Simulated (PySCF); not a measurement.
Gas-phase reaction: 2 CSe₂ + 3 C₄H₁₀ (n-butane) = 4 Se(CH₃)₂ + C₆H₆

Energies from PySCF, thermal terms from the rigid-rotor harmonic-oscillator model, ideal gas at 1 bar. † marks an energy on the PBE0/def2-TZVP geometry and frequencies; other levels use their own. MP2 freezes the core. All species are closed-shell singlets. Se: all electrons, no relativistic terms. MP2 isn't extrapolated to the basis-set limit.

MP2/def2-SVP† gives ΔH°(298 K) = 128 kJ.

**Question.** What do ωB97X-V/def2-TZVP†, PBE0/def2-TZVP, BLYP/def2-TZVP† give?

**Answer.** ωB97X-V/def2-TZVP†: -68 kJ; PBE0/def2-TZVP: -27 kJ; BLYP/def2-TZVP†: 26 kJ. For scale, ΔH°(298 K) is 128 kJ at this level, -58 kJ at ωB97M-V/def2-TZVP†, and runs from -102 to 128 kJ over the 18 levels computed.
